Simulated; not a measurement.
Breaking a bond: SMILES C=CCl. The C2–Cl6 bond (C2 also carries C, H; Cl6 carries nothing else) is pulled apart rigidly from the PBE0/def2-TZVP optimised geometry.

Levels: RKS-PBE = restricted PBE/cc-pVTZ; UKS-PBE = unnamed code with unrestricted PBE/cc-pVTZ; RKS-B3LYP = restricted B3LYP/cc-pVTZ run with an electronic-structure code; MRCISD+Q = FIC MRCISD+Q on CASSCF(2,2)/cc-pVTZ, frozen core.

Energies relative to the lowest point of each curve near equilibrium, in kJ/mol; the last columns give the difference from MRCISD+Q:

```json
[
 {"R / Å": "1.28", "RKS-PBE": "567.1", "UKS-PBE": "567.1", "RKS-B3LYP": "571.8", "MRCISD+Q": "591.7", "RKS-PBE − MRCISD+Q": "-24.6", "UKS-PBE − MRCISD+Q": "-24.6", "RKS-B3LYP − MRCISD+Q": "-19.9"},
 {"R / Å": "1.39", "RKS-PBE": "258.9", "UKS-PBE": "258.9", "RKS-B3LYP": "262.1", "MRCISD+Q": "271.2", "RKS-PBE − MRCISD+Q": "-12.3", "UKS-PBE − MRCISD+Q": "-12.3", "RKS-B3LYP − MRCISD+Q": "-9.2"},
 {"R / Å": "1.44", "RKS-PBE": "171.6", "UKS-PBE": "171.6", "RKS-B3LYP": "174.1", "MRCISD+Q": "180.0", "RKS-PBE − MRCISD+Q": "-8.4", "UKS-PBE − MRCISD+Q": "-8.4", "RKS-B3LYP − MRCISD+Q": "-5.9"},
 {"R / Å": "1.53", "RKS-PBE": "70.3", "UKS-PBE": "70.3", "RKS-B3LYP": "71.8", "MRCISD+Q": "73.7", "RKS-PBE − MRCISD+Q": "-3.4", "UKS-PBE − MRCISD+Q": "-3.4", "RKS-B3LYP − MRCISD+Q": "-1.9"},
 {"R / Å": "1.64", "RKS-PBE": "12.8", "UKS-PBE": "12.8", "RKS-B3LYP": "13.3", "MRCISD+Q": "13.2", "RKS-PBE − MRCISD+Q": "-0.4", "UKS-PBE − MRCISD+Q": "-0.4", "RKS-B3LYP − MRCISD+Q": "0.0"},
 {"R / Å": "1.67", "RKS-PBE": "5.7", "UKS-PBE": "5.7", "RKS-B3LYP": "6.0", "MRCISD+Q": "5.9", "RKS-PBE − MRCISD+Q": "-0.1", "UKS-PBE − MRCISD+Q": "-0.1", "RKS-B3LYP − MRCISD+Q": "0.2"},
 {"R / Å": "1.72", "RKS-PBE": "0.0", "UKS-PBE": "0.0", "RKS-B3LYP": "0.0", "MRCISD+Q": "0.0", "RKS-PBE − MRCISD+Q": "0.0", "UKS-PBE − MRCISD+Q": "0.0", "RKS-B3LYP − MRCISD+Q": "0.0"},
 {"R / Å": "1.78", "RKS-PBE": "0.9", "UKS-PBE": "0.9", "RKS-B3LYP": "0.7", "MRCISD+Q": "1.3", "RKS-PBE − MRCISD+Q": "-0.4", "UKS-PBE − MRCISD+Q": "-0.4", "RKS-B3LYP − MRCISD+Q": "-0.6"},
 {"R / Å": "1.86", "RKS-PBE": "11.8", "UKS-PBE": "11.8", "RKS-B3LYP": "11.4", "MRCISD+Q": "13.4", "RKS-PBE − MRCISD+Q": "-1.6", "UKS-PBE − MRCISD+Q": "-1.6", "RKS-B3LYP − MRCISD+Q": "-1.9"},
 {"R / Å": "1.88", "RKS-PBE": "15.8", "UKS-PBE": "15.8", "RKS-B3LYP": "15.4", "MRCISD+Q": "17.7", "RKS-PBE − MRCISD+Q": "-2.0", "UKS-PBE − MRCISD+Q": "-2.0", "RKS-B3LYP − MRCISD+Q": "-2.3"},
 {"R / Å": "2.00", "RKS-PBE": "46.8", "UKS-PBE": "46.8", "RKS-B3LYP": "46.8", "MRCISD+Q": "51.5", "RKS-PBE − MRCISD+Q": "-4.7", "UKS-PBE − MRCISD+Q": "-4.7", "RKS-B3LYP − MRCISD+Q": "-4.8"},
 {"R / Å": "2.15", "RKS-PBE": "94.9", "UKS-PBE": "94.9", "RKS-B3LYP": "95.7", "MRCISD+Q": "103.4", "RKS-PBE − MRCISD+Q": "-8.6", "UKS-PBE − MRCISD+Q": "-8.6", "RKS-B3LYP − MRCISD+Q": "-7.7"},
 {"R / Å": "2.29", "RKS-PBE": "142.0", "UKS-PBE": "142.0", "RKS-B3LYP": "144.2", "MRCISD+Q": "153.7", "RKS-PBE − MRCISD+Q": "-11.7", "UKS-PBE − MRCISD+Q": "-11.7", "RKS-B3LYP − MRCISD+Q": "-9.5"},
 {"R / Å": "2.55", "RKS-PBE": "223.6", "UKS-PBE": "223.6", "RKS-B3LYP": "229.2", "MRCISD+Q": "238.3", "RKS-PBE − MRCISD+Q": "-14.7", "UKS-PBE − MRCISD+Q": "-14.7", "RKS-B3LYP − MRCISD+Q": "-9.1"},
 {"R / Å": "2.81", "RKS-PBE": "291.2", "UKS-PBE": "291.2", "RKS-B3LYP": "300.9", "MRCISD+Q": "303.0", "RKS-PBE − MRCISD+Q": "-11.8", "UKS-PBE − MRCISD+Q": "-11.8", "RKS-B3LYP − MRCISD+Q": "-2.1"},
 {"R / Å": "3.04", "RKS-PBE": "338.4", "UKS-PBE": "334.9", "RKS-B3LYP": "352.0", "MRCISD+Q": "341.4", "RKS-PBE − MRCISD+Q": "-3.0", "UKS-PBE − MRCISD+Q": "-6.5", "RKS-B3LYP − MRCISD+Q": "10.6"},
 {"R / Å": "3.44", "RKS-PBE": "396.6", "UKS-PBE": "373.8", "RKS-B3LYP": "417.0", "MRCISD+Q": "375.2", "RKS-PBE − MRCISD+Q": "21.4", "UKS-PBE − MRCISD+Q": "-1.5", "RKS-B3LYP − MRCISD+Q": "41.8"},
 {"R / Å": "3.74", "RKS-PBE": "425.2", "UKS-PBE": "388.5", "RKS-B3LYP": "450.5", "MRCISD+Q": "385.2", "RKS-PBE − MRCISD+Q": "40.0", "UKS-PBE − MRCISD+Q": "3.3", "RKS-B3LYP − MRCISD+Q": "65.3"},
 {"R / Å": "4.21", "RKS-PBE": "453.2", "UKS-PBE": "400.8", "RKS-B3LYP": "485.0", "MRCISD+Q": "390.9", "RKS-PBE − MRCISD+Q": "62.3", "UKS-PBE − MRCISD+Q": "9.9", "RKS-B3LYP − MRCISD+Q": "94.1"},
 {"R / Å": "4.58", "RKS-PBE": "466.1", "UKS-PBE": "405.8", "RKS-B3LYP": "502.0", "MRCISD+Q": "392.4", "RKS-PBE − MRCISD+Q": "73.7", "UKS-PBE − MRCISD+Q": "13.4", "RKS-B3LYP − MRCISD+Q": "109.6"},
 {"R / Å": "5.11", "RKS-PBE": "476.7", "UKS-PBE": "409.6", "RKS-B3LYP": "517.2", "MRCISD+Q": "393.2", "RKS-PBE − MRCISD+Q": "83.4", "UKS-PBE − MRCISD+Q": "16.4", "RKS-B3LYP − MRCISD+Q": "123.9"},
 {"R / Å": "6.04", "RKS-PBE": "484.5", "UKS-PBE": "412.2", "RKS-B3LYP": "530.5", "MRCISD+Q": "393.7", "RKS-PBE − MRCISD+Q": "90.8", "UKS-PBE − MRCISD+Q": "18.5", "RKS-B3LYP − MRCISD+Q": "136.8"}
]
```

RKS-PBE is furthest from MRCISD+Q at 6.04 (90.8 kJ/mol, above); its mean absolute difference over the points is 21.8 kJ/mol.

UKS-PBE is furthest from MRCISD+Q at 1.28 (-24.6 kJ/mol, below); its mean absolute difference over the points is 7.9 kJ/mol.

RKS-B3LYP is furthest from MRCISD+Q at 6.04 (136.8 kJ/mol, above); its mean absolute difference over the points is 29.9 kJ/mol.

The restricted form behind RKS-PBE, RKS-B3LYP keeps the bonding electrons paired and can't separate into open-shell fragments. The unrestricted determinant behind UKS-PBE is spin-contaminated at 3.04 to 6.04 Å (<S²> up to 0.9, against 0.00 for a pure singlet).
